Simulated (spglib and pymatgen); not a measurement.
Sr2H3NO6: one structure

Input:

```
Sr2H3NO6
1.0
    6.70433     0.00000     0.00000
   -3.35216     5.80612     0.00000
    0.00000     0.00000     3.59152
Sr H N O
2 3 1 6
Direct
  0.66667   0.33333   0.50000
  0.33333   0.66667   0.50000
  0.67901   0.67901   0.00000
  0.00000   0.32099   0.00000
  0.32099   0.00000   0.00000
  0.00000   0.00000   0.50000
  0.18922   0.18922   0.50000
  0.00000   0.81078   0.50000
  0.81078   0.00000   0.50000
  0.53341   0.53341   0.00000
  0.00000   0.46659   0.00000
  0.46659   0.00000   0.00000
```

**Question.** Determine the space group and list the independent atoms.

**Answer.** Hexagonal, point group -6m2, Pearson symbol hP12; the primitive cell holds 12 atoms. Sites, in one of the equivalent choices of origin:

Space group P-62m (No. 189); a = b = 6.7043 Å, c = 3.5915 Å, α = β = 90.00°, γ = 120.00°

| atom | site | symmetry | x | y | z |
|---|---|---|---|---|---|
| Sr | 2d | -6.. | 0.3333 | 0.6667 | 0.5000 |
| H | 3f | m2m | 0.0000 | 0.3210 | 0.0000 |
| N | 1b | -62m | 0.0000 | 0.0000 | 0.5000 |
| O | 3g | m2m | 0.1892 | 0.1892 | 0.5000 |
| O | 3f | m2m | 0.0000 | 0.4666 | 0.0000 |

Coordinates from mp-1095649 of the Materials Project (computed, not measured). By spglib and pymatgen, symprec 0.01 Å.
